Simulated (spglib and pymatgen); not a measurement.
Li(NiGe)₆: one structure

Space group P6/mmm (No. 191); a = 8.672 Å, b = 8.672 Å, c = 7.744 Å, α = 90.00°, β = 90.00°, γ = 120.00°

```json
[
 {"atom": "Li", "site": "2c", "symmetry": "-6m2", "x": "0.3333", "y": "0.6667", "z": "0.0000"},
 {"atom": "Li", "site": "1b", "symmetry": "6/mmm", "x": "0.0000", "y": "0.0000", "z": "0.5000"},
 {"atom": "Ni", "site": "12o", "symmetry": ".m.", "x": "0.1669", "y": "0.3338", "z": "0.2451"},
 {"atom": "Ni", "site": "6i", "symmetry": "2mm", "x": "0.5000", "y": "0.5000", "z": "0.2612"},
 {"atom": "Ge", "site": "6j", "symmetry": "m2m", "x": "0.0000", "y": "0.3417", "z": "0.0000"},
 {"atom": "Ge", "site": "6k", "symmetry": "m2m", "x": "0.3241", "y": "0.3241", "z": "0.5000"},
 {"atom": "Ge", "site": "4h", "symmetry": "3m.", "x": "0.3333", "y": "0.6667", "z": "0.3381"},
 {"atom": "Ge", "site": "2e", "symmetry": "6mm", "x": "0.0000", "y": "0.0000", "z": "0.1610"}
]
```

Q: Which reflections appear in the electron diffraction pattern down [101]?

A: one of each Friedel pair, out to 0.69 1/Å (kinematic intensities, thin crystal, no double diffraction; above 0.5 % of the strongest):

```
hkl      g (1/Å)  d (Å)  I (%)
-------  -------  -----  -----
1 0 -1     0.185  5.391    1.0
1 -1 -1    0.185  5.391    1.0
2 -1 -2    0.346  2.888    2.3
1 2 -1     0.375  2.665    1.3
1 -3 -1    0.375  2.665    1.3
030        0.399  2.504     46
3 -1 -3    0.524  1.910    3.6
3 -2 -3    0.524  1.910    3.6
2 2 -2     0.529  1.892    100
2 -4 -2    0.529  1.892    100
3 0 -3     0.556  1.797    0.7
3 -3 -3    0.556  1.797    0.7
3 1 -3     0.617  1.621    4.0
3 -4 -3    0.617  1.621    4.0
4 -2 -4    0.692  1.444    5.5
```

Coordinates from mp-15949 of the Materials Project (computed, not measured). Worked out with spglib and pymatgen to 0.01 Å.
